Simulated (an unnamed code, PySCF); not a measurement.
Breaking a bond: BrF, singlet.

UKS-B3LYP = PySCF 2.14.0 with unrestricted B3LYP/cc-pVTZ; UKS-TPSSh = unrestricted TPSSh/cc-pVTZ in PySCF; NEVPT2 = SC NEVPT2 on CASSCF(14,8)/cc-pVTZ, cores with 3d frozen in the unnamed code.

Energies are in kJ/mol, each relative to the lowest point of its own curve near equilibrium.

```csv
R / Å,UKS-B3LYP,UKS-TPSSh,NEVPT2
1.31,677.5,670.9,684.1
1.38,414.9,409.5,417.4
1.51,140.2,136.9,138.2
1.57,73.9,71.4,71.3
1.62,37.8,36.1,35.5
1.71,4.9,4.4,4.0
1.75,0.0,0.0,0.0
1.84,4.0,5.1,6.2
1.86,7.1,8.4,9.7
1.91,17.3,19.1,21.0
2.05,58.8,61.7,64.0
2.16,97.9,101.5,101.3
2.38,168.3,173.0,166.6
2.60,206.3,213.7,209.7
2.91,231.8,239.7,239.2
3.13,240.7,248.3,247.6
3.55,249.2,256.4,252.7
3.87,252.3,259.3,253.6
4.31,253.9,261.3,253.7
4.68,254.3,262.0,253.7
5.31,254.4,262.3,253.6
6.13,254.5,262.3,253.5
7.01,254.4,262.3,253.5
```

At the longest distance, 7.01 Å, UKS-TPSSh lies highest above its minimum (262.3 kJ/mol) and NEVPT2 lowest (253.5 kJ/mol).

The unrestricted determinant behind UKS-B3LYP, UKS-TPSSh is spin-contaminated at 2.38 to 7.01 Å (<S²> up to 1.0, against 0.00 for a pure singlet).
